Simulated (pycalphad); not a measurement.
CALPHAD calculation (pycalphad, COST 507 light-alloy database (1999)), 1 atm. These are 1990s assessments: newer ones move some temperatures and phases. Amounts are mole fractions of atoms. Kinetics are ignored, which matters at the lower temperatures.

Q: Give the equilibrium state of Al-1.87Mg-5.68Li (at.%) at 420 K.

A: 
```
T = 420.00 K, P = 101325 Pa, N = 1 mol of atoms
G = -14682 J/mol, H = 1118 J/mol, S = 37.62 J/(mol K)  (SER reference)
chemical potentials (J/mol): Al -12553, Mg -20367, Li -47463
phase             fraction      x(Al)      x(Mg)      x(Li)
FCC_A1              0.9037     0.9670     0.0207     0.0124
ALLI                0.0963     0.5261   6.79e-05     0.4738
```

Q: Give the equilibrium state of Al-1.87Mg-5.68Li (at.%) at 380 K.

A: fcc, fraction 0.881, with 1.5 Mg, 0.76 Li at.%; ALLI, fraction 0.105, with <0.01 Mg, 47.5 Li at.%; ALMG_BETA, fraction 0.013, with 38.9 Mg, no Li at.%.

Database names, with the compositions (at.%) that they take in these runs: ALLI: Al 52 Li 47; ALMG_BETA: Al 61 Mg 39. FCC_A1 is fcc. An entry "none" or "no" means that the model of the phase leaves that element out.
